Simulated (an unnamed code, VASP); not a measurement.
**Si8Ni5Pt3 (random alloy of the MnP-type NiSi-PtSi line, x = 0.375) in two plane-wave programs**

One calculation is typed for both programs; each brings its own data sets. How far apart do they land? Of the first pair: The structure shown is the start of the unnamed-code relaxation below; VASP solves that cell, so the two are compared at the walk's first step.

Method: plane waves, with VASP 6.6.1 beside it; PBE, in the unnamed code.

### 1. Starting point

The cell holds 64 atoms: 20 Ni, 12 Pt and 32 Si. Cell: a = 10.732 Å, b = 6.910 Å, c = 11.537 Å, α = 90.0°, β = 90.0°, γ = 90.0°. It derives from SiNi (MnP-type NiSi-PtSi), repeated 2×2×2. MnP-type NiSi-PtSi: 64 atoms, 12 of 32 Ni sites given to Pt at random, cell and internal coordinates interpolated linearly between the end members (Vegard's rule); (so at first; earlier steps may have moved the atoms), displaced by a Gaussian of 0.02 A. Lattice constants are starting values near those of PBE.

### 2. The unnamed code: relaxation, PBE

The unnamed code runs on its default PAW (the set named soft_2) files.

The two programs are compared at the cell with which this relaxation starts, whose forces are those of its first step.

File input.yaml:

```yaml
crystal:
  lattice:
    - [10.7325, 0.0, 0.0]
    - [0.0, 6.91, 0.0]
    - [0.0, 0.0, 11.5375]
  atoms:
    - { symbol: Ni, position: [0.00693, 0.12323, 0.09283] }
    - { symbol: Pt, position: [0.2441, 0.3775, 0.33976] }
    - { symbol: Pt, position: [0.49935, 0.3728, 0.4068] }
    - { symbol: Ni, position: [0.25344, 0.12923, 0.15268] }
    - { symbol: Si, position: [0.0889, 0.12389, 0.29527] }
    - { symbol: Si, position: [0.15845, 0.3745, 0.04178] }
    - { symbol: Si, position: [0.41058, 0.37669, 0.20479] }
    - { symbol: Si, position: [0.34163, 0.12761, 0.45757] }
    - { symbol: Ni, position: [0.00558, 0.12302, 0.59354] }
    - { symbol: Ni, position: [0.24436, 0.37422, 0.84467] }
    - { symbol: Pt, position: [0.49481, 0.37385, 0.90506] }
    - { symbol: Ni, position: [0.25232, 0.12306, 0.65623] }
    - { symbol: Si, position: [0.08742, 0.12568, 0.79618] }
    - { symbol: Si, position: [0.16188, 0.37444, 0.54176] }
    - { symbol: Si, position: [0.40911, 0.3799, 0.70679] }
    - { symbol: Si, position: [0.33831, 0.12555, 0.96034] }
    - { symbol: Pt, position: [0.00412, 0.62679, 0.09427] }
    - { symbol: Ni, position: [0.24544, 0.87169, 0.34314] }
    - { symbol: Pt, position: [0.49571, 0.8767, 0.4077] }
    - { symbol: Pt, position: [0.25564, 0.62583, 0.15778] }
    - { symbol: Si, position: [0.08809, 0.62863, 0.29419] }
    - { symbol: Si, position: [0.15994, 0.87641, 0.04317] }
    - { symbol: Si, position: [0.41261, 0.8794, 0.21049] }
    - { symbol: Si, position: [0.3369, 0.62082, 0.45583] }
    - { symbol: Ni, position: [0.0042, 0.62754, 0.5943] }
    - { symbol: Ni, position: [0.24233, 0.87411, 0.84519] }
    - { symbol: Pt, position: [0.49653, 0.87721, 0.90586] }
    - { symbol: Ni, position: [0.25353, 0.62554, 0.65696] }
    - { symbol: Si, position: [0.08987, 0.62534, 0.79214] }
    - { symbol: Si, position: [0.1612, 0.87535, 0.54526] }
    - { symbol: Si, position: [0.41273, 0.87554, 0.70605] }
    - { symbol: Si, position: [0.33831, 0.62623, 0.95683] }
    - { symbol: Ni, position: [0.50326, 0.12513, 0.09268] }
    - { symbol: Ni, position: [0.7474, 0.37371, 0.34587] }
    - { symbol: Pt, position: [0.99685, 0.37672, 0.40435] }
    - { symbol: Ni, position: [0.75422, 0.12714, 0.1546] }
    - { symbol: Si, position: [0.589, 0.12509, 0.29092] }
    - { symbol: Si, position: [0.66109, 0.37745, 0.04181] }
    - { symbol: Si, position: [0.91115, 0.3712, 0.20663] }
    - { symbol: Si, position: [0.83649, 0.12825, 0.45741] }
    - { symbol: Pt, position: [0.50385, 0.12276, 0.59596] }
    - { symbol: Ni, position: [0.74977, 0.36962, 0.84589] }
    - { symbol: Pt, position: [0.99913, 0.37598, 0.90417] }
    - { symbol: Pt, position: [0.75551, 0.12448, 0.6552] }
    - { symbol: Si, position: [0.58721, 0.12659, 0.79467] }
    - { symbol: Si, position: [0.65934, 0.37651, 0.54132] }
    - { symbol: Si, position: [0.91199, 0.37513, 0.70638] }
    - { symbol: Si, position: [0.83931, 0.12751, 0.958] }
    - { symbol: Ni, position: [0.50489, 0.6254, 0.09388] }
    - { symbol: Ni, position: [0.74725, 0.87567, 0.34493] }
    - { symbol: Ni, position: [0.99552, 0.86795, 0.40805] }
    - { symbol: Ni, position: [0.75798, 0.62628, 0.15608] }
    - { symbol: Si, position: [0.58925, 0.62466, 0.29333] }
    - { symbol: Si, position: [0.65841, 0.8735, 0.04157] }
    - { symbol: Si, position: [0.91096, 0.87414, 0.20756] }
    - { symbol: Si, position: [0.83917, 0.62785, 0.45707] }
    - { symbol: Ni, position: [0.50798, 0.61951, 0.59263] }
    - { symbol: Pt, position: [0.74778, 0.88232, 0.84332] }
    - { symbol: Ni, position: [0.99618, 0.87434, 0.90856] }
    - { symbol: Ni, position: [0.75336, 0.62697, 0.6557] }
    - { symbol: Si, position: [0.58713, 0.62591, 0.79417] }
    - { symbol: Si, position: [0.66291, 0.87468, 0.54223] }
    - { symbol: Si, position: [0.91155, 0.8757, 0.70719] }
    - { symbol: Si, position: [0.83936, 0.62836, 0.95734] }
kpoints:
  mp_grid: { grid: [2, 3, 2] }
hamiltonian:
  xc: pbe
scf:
  occupations: { method: fermi_dirac, width: 0.1 }
output:
  forces: true
relax:
  f_tol: 0.04
  max_steps: 150
  cell: {}
```

Run with:

```console
$ dft run input.yaml --threads 6 --pin off --max-ram 102400MiB --backend cuda --events-out ev --progress --plain --runs-dir out
```

Numbers of over 12 decimals in the logs are rounded to 6 here.

What it wrote:

```text
Engine: dft, x86_64-unknown-linux-gnu
Pseudopotentials: kind: paw
Pseudopotential: Ni, paw, valence charge 18, recommended cutoff 420 eV (normal), Ni.paw
Pseudopotential: Pt, paw, valence charge 18, recommended cutoff 420 eV (normal), Pt.paw
Pseudopotential: Si, paw, valence charge 4, recommended cutoff 420 eV (normal), Si.paw
Functional definition: PBE
  parameter kappa = 0.804
  parameter beta = 0.066725
  exchange = pbe_x(kappa = kappa, mu = beta*pi^2/3)
  correlation = pbe_c(beta = beta)
concurrent solve slots: 4 of 6 are kept, ahead of what memory takes: no pass of the eigensolver takes more rounds on 4
device memory: the entry about to start is reckoned to put 15.1 GiB on a device that reports 67.3 GiB free
GPU FFT provider: cuFFT
GPU libraries: cuBLAS 13.8.2, cuFFT 12.4.0, cuSOLVER 12.3.4
Crystal: 64 atoms, lattice volume = 855.639 Å³
Basis set: ecut = 420 eV, 16739 PW (Γ), exchange–correlation on 144×96×160 points (8 copies of the dense FFT grid, shifted against one another)
Bands: 423, of which v1, the nominal top of the filled ones, is band 352 counted from 1 (351 counted from 0)
Symmetry: 1 space group operations
Space group: P1 (ITA 1), of the structure as read, at distance tolerance 9.5e-5 Å
k-points: 8 of 12 (time reversal used)
Non-local potential: Ni, projectors of the file, l = 0: 3, l = 1: 2, l = 2: 3, l = 3: 1
Non-local potential: Pt, projectors of the file, l = 0: 3, l = 1: 2, l = 2: 2, l = 3: 1
Non-local potential: Si, projectors of the file, l = 0: 2, l = 1: 2, l = 2: 2
PAW form: soft (Blöchl's): semilocal exchange-correlation on the pseudo side does not see the compensation charge
PAW one-centre angular grid: Ni, 590 points (default); XC on 64 Gauss nodes
PAW one-centre angular grid: Pt, 590 points (default); XC on 64 Gauss nodes
PAW one-centre angular grid: Si, 110 points (default); XC on 64 Gauss nodes
Initial density: superposition of atomic densities (neutral atoms: chi_scale 0, normalization atom), corrected by the library's trained network
Initial wavefunctions: pseudopotential atomic-orbital guess
GPU buffer pool allocated for 276480 grid points (all kernels)
GPU transforms: local potential and band sums: pruned to the plane-wave sphere, on 72×45×80
Functional: x = pbe(κ = 0.804, μ = 0.219515), c = pbe(β = 0.066725)
SCF iter   1: F=—  HF=-287449.271092 eV  |F-HF|=—  |Δ(HF+E_count)|=         —  Δρ=4.61e-3  dr2=1.27e-1  ethr=1.77e-3  ⟨swp⟩=5.4  Hψ=12472  notcnv=0  defer=106
preconditioner: auto → Kerker (q_TF=auto, 2.641 Å⁻¹)  [metal: Δε(μ)=0.019 eV  Ē_g=7.367 eV  σ=0.100 eV  W_gap=0.05  n_scr=272 (ndim 8)  ℏωp=26.9 eV  f_vac=0.000  D(μ)=15.07/eV (n_scr^D=74)]
SCF iter   2: F=—  HF=-287449.268042 eV  |F-HF|=—  |Δ(HF+E_count)|=   3.05e-3  Δρ=2.22e-3  dr2=4.27e-2  ethr=1.80e-5  ⟨swp⟩=2.0  Hψ=5724  notcnv=0  defer=135
SCF iter   3: F=—  HF=-287449.271868 eV  |F-HF|=—  |Δ(HF+E_count)|=   3.83e-3  Δρ=9.14e-4  dr2=1.13e-2  ethr=6.06e-6  ⟨swp⟩=2.6  Hψ=4919  notcnv=0  defer=135
SCF iter   4: F=—  HF=-287449.275324 eV  |F-HF|=—  |Δ(HF+E_count)|=   3.46e-3  Δρ=2.03e-4  dr2=2.00e-3  ethr=1.61e-6  ⟨swp⟩=1.1  Hψ=3139  notcnv=0  defer=135
SCF iter   5: F=—  HF=-287449.265834 eV  |F-HF|=—  |Δ(HF+E_count)|=   9.49e-3  Δρ=8.85e-5  dr2=2.65e-4  ethr=2.84e-7  ⟨swp⟩=2.0  Hψ=3220  notcnv=0  defer=135
SCF iter   6: F=—  HF=-287449.265869 eV  |F-HF|=—  |Δ(HF+E_count)|=   3.54e-5  Δρ=5.51e-5  dr2=3.93e-5  ethr=3.77e-8  ⟨swp⟩=2.5  Hψ=4230  notcnv=0  defer=135
SCF iter   7: F=—  HF=-287449.272482 eV  |F-HF|=—  |Δ(HF+E_count)|=   6.61e-3  Δρ=2.94e-5  dr2=9.91e-6  ethr=5.58e-9  ⟨swp⟩=2.0  Hψ=3990  notcnv=0  defer=135
SCF iter   8: F=—  HF=-287449.272481 eV  |F-HF|=—  |Δ(HF+E_count)|=   8.78e-7  Δρ=5.14e-6  dr2=7.41e-7  ethr=1.41e-9  ⟨swp⟩=2.0  Hψ=3839  notcnv=0  defer=135
SCF iter   9: F=—  HF=-287449.272481 eV  |F-HF|=—  |Δ(HF+E_count)|=   4.98e-8  Δρ=3.73e-6  dr2=1.79e-7  ethr=1.05e-10  ⟨swp⟩=2.0  Hψ=5057  notcnv=0  defer=135
SCF iter  10: F=-287449.272481 eV  HF=-287449.272481 eV  |F-HF|=6.58e-9  |Δ(HF+E_count)|=   1.30e-8  Δρ=7.95e-7  dr2=7.77e-9  ethr=1.42e-11  ⟨swp⟩=3.0  Hψ=9062  notcnv=0
SCF 1 converged in 10 iterations: F = -287449.272481 eV  dr2 = 7.77e-9
  greatest PAW one-centre occupation: 1.001 electrons in one spin orbital (limit 2), on the Ni atom at site 41 (counted from 0), in its partial waves of l = 1
relax step   1: F+E_penalty+E_count = -287449.27248078 eV  Δ(F+E_penalty+E_count) = +0.000e0 eV  max|allowed force component| = 1.974e0 eV/Å  Δτ_max = 0.0000 Å  P = +3.489 GPa  Ω = 855.639 Å³  (10 SCF iters, dr2 threshold 1.00e-7 eV, accepted)
concurrent solve slots: 4 of 6 are kept, ahead of what memory takes: no pass of the eigensolver takes more rounds on 4
device memory: the entry about to start is reckoned to put 14.2 GiB (of the 15.1 GiB reckoned in all, the device holds 0.9 GiB already) on a device that reports 66.4 GiB free
[...]
--- Relaxed structure (5 steps of the walk, 5 accepted, 1 SCFs on fresh bases) ---
  F+E_penalty+E_count = -287452.69102058 eV   max|allowed force component| = 1.424e-2 eV/Å   (the final SCF, on the basis selected at the relaxed cell)
  cell:  # Å, volume = 860.9423 Å³
    - [10.743655, 0.00673283, -0.010322]
    - [0.00433486, 6.880647, -0.00256413]
    - [-0.011096, -0.00428129, 11.646444]
  atoms:
    - { symbol: Ni, position: [0.00218531, 0.122578, 0.096194] }
    - { symbol: Pt, position: [0.250373, 0.369408, 0.346217] }
    - { symbol: Pt, position: [0.504467, 0.383189, 0.404776] }
    - { symbol: Ni, position: [0.254593, 0.117958, 0.154065] }
    - { symbol: Si, position: [0.089830, 0.112475, 0.282911] }
    - { symbol: Si, position: [0.165436, 0.360131, 0.041444] }
    - { symbol: Si, position: [0.413921, 0.371304, 0.202711] }
    - { symbol: Si, position: [0.327438, 0.111506, 0.465031] }
    - { symbol: Ni, position: [0.00464181, 0.119907, 0.594470] }
    - { symbol: Ni, position: [0.247403, 0.371589, 0.843759] }
    - { symbol: Pt, position: [0.497681, 0.381665, 0.906654] }
    - { symbol: Ni, position: [0.249190, 0.117554, 0.656684] }
    - { symbol: Si, position: [0.091994, 0.114063, 0.784738] }
    - { symbol: Si, position: [0.156318, 0.373578, 0.557632] }
    - { symbol: Si, position: [0.398202, 0.387631, 0.705608] }
    - { symbol: Si, position: [0.336432, 0.124936, 0.963681] }
    - { symbol: Pt, position: [-0.00272813, 0.632433, 0.097344] }
    - { symbol: Ni, position: [0.243970, 0.876868, 0.344155] }
    - { symbol: Pt, position: [0.498909, 0.870046, 0.403017] }
    - { symbol: Pt, position: [0.252870, 0.632953, 0.153411] }
    - { symbol: Si, position: [0.087644, 0.640979, 0.297984] }
    - { symbol: Si, position: [0.159141, 0.890726, 0.032744] }
    - { symbol: Si, position: [0.410989, 0.880637, 0.205908] }
    - { symbol: Si, position: [0.332276, 0.633357, 0.467706] }
    - { symbol: Ni, position: [0.00442392, 0.629658, 0.596795] }
    - { symbol: Ni, position: [0.245110, 0.878421, 0.843411] }
    - { symbol: Pt, position: [0.496299, 0.870053, 0.908390] }
    - { symbol: Ni, position: [0.248335, 0.632486, 0.654652] }
    - { symbol: Si, position: [0.094245, 0.635836, 0.790568] }
    - { symbol: Si, position: [0.156149, 0.875667, 0.537682] }
    - { symbol: Si, position: [0.403689, 0.863330, 0.709083] }
    - { symbol: Si, position: [0.332612, 0.626097, 0.955367] }
    - { symbol: Ni, position: [0.503429, 0.125657, 0.098090] }
    - { symbol: Ni, position: [0.750128, 0.378044, 0.342579] }
    - { symbol: Pt, position: [0.997017, 0.372305, 0.406907] }
    - { symbol: Ni, position: [0.753364, 0.126819, 0.154840] }
    - { symbol: Si, position: [0.596651, 0.126511, 0.286381] }
    - { symbol: Si, position: [0.665031, 0.375422, 0.044148] }
    - { symbol: Si, position: [0.905736, 0.365581, 0.206811] }
    - { symbol: Si, position: [0.839762, 0.120145, 0.453588] }
    - { symbol: Pt, position: [0.495810, 0.125835, 0.600231] }
    - { symbol: Ni, position: [0.748623, 0.375801, 0.843093] }
    - { symbol: Pt, position: [1.000414, 0.369654, 0.901933] }
    - { symbol: Pt, position: [0.755840, 0.129353, 0.652127] }
    - { symbol: Si, position: [0.590230, 0.128252, 0.794100] }
    - { symbol: Si, position: [0.670074, 0.393429, 0.538471] }
    - { symbol: Si, position: [0.912647, 0.380488, 0.704211] }
    - { symbol: Si, position: [0.837707, 0.129955, 0.966839] }
    - { symbol: Ni, position: [0.503837, 0.624448, 0.097181] }
    - { symbol: Ni, position: [0.750078, 0.872746, 0.343899] }
    - { symbol: Ni, position: [0.994711, 0.881723, 0.405619] }
    - { symbol: Ni, position: [0.753421, 0.622459, 0.156507] }
    - { symbol: Si, position: [0.595076, 0.625517, 0.280664] }
    - { symbol: Si, position: [0.658755, 0.873666, 0.055289] }
    - { symbol: Si, position: [0.906256, 0.887832, 0.213278] }
    - { symbol: Si, position: [0.841957, 0.631991, 0.461406] }
    - { symbol: Ni, position: [0.500614, 0.625418, 0.597267] }
    - { symbol: Pt, position: [0.754120, 0.871055, 0.846494] }
    - { symbol: Ni, position: [1.000158, 0.881953, 0.904054] }
    - { symbol: Ni, position: [0.760396, 0.625450, 0.653827] }
    - { symbol: Si, position: [0.593391, 0.621209, 0.778194] }
    - { symbol: Si, position: [0.667168, 0.860949, 0.539004] }
    - { symbol: Si, position: [0.921769, 0.872473, 0.709678] }
    - { symbol: Si, position: [0.831359, 0.613650, 0.963180] }
```

It took 22 s on 1 × NVIDIA H100 80GB HBM3 with 6 threads of AMD EPYC 7R13 (Zen 3), shared host; peak memory 1.4 GiB.

The column dr2 measures how far the density is from self-consistency, as an energy; F and HF (Harris–Foulkes) agree once it is small.

(Continued in part 2 of 2.)

[Lines on the potential files, build, host, timing and source positions are cut from VASP's logs without a mark.]

[Logs are printed without paths, hosts, clocks, repeated set-up lines and the standing remarks that a program may print on its own settings, such as how far it seeks lower states.]

[Hosts, paths, dates, database ids (printed as entryN), source tags and the programs' standing remarks are cut or masked in the printed files.]

[VASP runs that did not converge can be left out without a line of their own.]
